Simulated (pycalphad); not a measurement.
## Phase fractions of Sn-52.78Al (wt.%)

Computed with pycalphad from the COST 507 light-alloy database (1999), at 1 atm. The database dates from 1999; later assessments differ in places, in temperatures and in the compounds included. Amounts are mole fractions of atoms.

```tsv
T (°C)	liquid	fcc	bct (Sn)
607	1.000	-	-
527	0.251	0.749	-
447	0.204	0.796	-
367	(withheld)	(withheld)	-
287	(withheld)	(withheld)	-
207	-	0.830	0.170
127	-	0.831	0.169
```

**Question.** Some entries are withheld; supply them.

**Answer.** 
- 367, liquid: 0.185
- 367, fcc: 0.815
- 287, liquid: 0.176
- 287, fcc: 0.824
